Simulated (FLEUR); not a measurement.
FLEUR MaX-8.1, DFT, PBE, spin-polarised, all-electron FLAPW, scalar-relativistic valence: a generated cell (prototype structure at a guessed volume, not a measured phase) of FeMo (space group P1 as run), 2 atoms, spin-polarised from a ferromagnetic start. Basis and mesh were picked for this test and aren't claimed converged.

```yaml
cell: 2.72, 2.72, 3.56 Å; 90, 90, 90°
task: ground state
k mesh: 8×8×6
jspins: 2
itmax: 100
minDistance: 0.0001 me/bohr^3
fermiSmearingEnergy: 0.004 Hartree
k-points after symmetry (for each spin): 196
basis_functions: 124
bands: 24
symmetry_operations: 1
Kmax (1/bohr): 3.4
```

One run each.

All on 4 ranks. Base settings, kept where nothing else is said: imix = Anderson (default), alpha = 0.05 (default), maxIterBroyd = 15 (default), precondParam = 0 (default), spinf = 2 (default). The settings tried:
- maxIterBroyd = 99
- maxIterBroyd = 6
- alpha = 0.02
- spinf = 4.0
- imix = straight, alpha = 0.2
- alpha = 0.5
- spinf = 1.0
- alpha = 0.2
- alpha = 0.1
- imix = pPulay
- precondParam = 0.3
- maxIterBroyd = 30
- the base settings
- imix = rPulay
- precondParam = 1.0
- imix = aPulay
- precondParam = 1.5
- maxIterBroyd = 3
- alpha = 0.3
- precondParam = 0.7
- precondParam = 0.5
- imix = Pulay
- alpha = 0.01

Q: Predict which of these converge in the fewest iterations.

A: Fewest iterations, with those close behind: alpha = 0.3 (26); alpha = 0.5 (27). Most among those that reach the base run's result: imix = aPulay (60); maxIterBroyd = 6 (56); alpha = 0.01 (56). No convergence: imix = pPulay (with the distance of the densities over minDistance after 100 iterations); maxIterBroyd = 3 (with the distance of the densities over minDistance after 100 iterations); imix = straight, alpha = 0.2 (with the distance of the densities over minDistance after 100 iterations).

```csv
setting,iterations,end
alpha = 0.3,26,converged
alpha = 0.5,27,converged
alpha = 0.2,36,converged
precondParam = 1.0,38,converged
precondParam = 1.5,38,converged
alpha = 0.1,39,converged
precondParam = 0.5,40,converged
the base settings,41,converged
precondParam = 0.3,41,converged
precondParam = 0.7,41,converged
spinf = 1.0,41,converged
spinf = 4.0,41,converged
imix = rPulay,43,converged
maxIterBroyd = 99,44,converged
maxIterBroyd = 30,46,converged
imix = Pulay,48,converged
alpha = 0.02,48,converged
alpha = 0.01,56,converged
maxIterBroyd = 6,56,converged
imix = aPulay,60,converged
imix = pPulay,100,not converged
maxIterBroyd = 3,100,not converged
"imix = straight, alpha = 0.2",100,not converged
```
